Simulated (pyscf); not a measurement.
HO–Si(OH)(OH)–OH + H₃C–CH₂–OH → H₃C–CH₂–O–Si(OH)(OH)–OH + H₂O (four-centre exchange; singlet surface; O–Si, H–O broken, O–Si, H–O formed). PySCF, gas phase, ωB97X-D3(BJ)/def2-SVP geometries. Energies in eV from the separated reactants.

| level | barrier | reaction energy |
|---|---|---|
| ωB97X-D3(BJ)/def2-TZVP | ___ | -0.03 |
| PBE/def2-TZVP | 0.87 | +0.08 |
| r²SCAN/def2-TZVP | 0.84 | +0.04 |
| M06-2X/def2-TZVP | ___ | ___ |
| ωB97M-D3(BJ)/def2-TZVP | 0.91 | +0.01 |
| HF/def2-TZVP | 1.84 | +0.08 |

**Question.** What belongs in the gaps?

**Answer.** 
- ωB97X-D3(BJ)/def2-TZVP, barrier: 0.89
- M06-2X/def2-TZVP, barrier: 0.88
- M06-2X/def2-TZVP, reaction energy: 0.00

The functionals in the table span 0.07 eV in this barrier, from r²SCAN to ωB97M-D3(BJ)/def2-TZVP. On the reactant side the descent ends in a bound adduct (not fully relaxed), 0.45 eV under the separated species and 1.34 eV under the saddle at ωB97X-D3(BJ)/def2-TZVP. On the product side the descent ends in a bound adduct (not fully relaxed), 0.36 eV under the separated species and 1.27 eV under the saddle at ωB97X-D3(BJ)/def2-TZVP. This is the saddle that the search found; another between the same sides may lie lower.
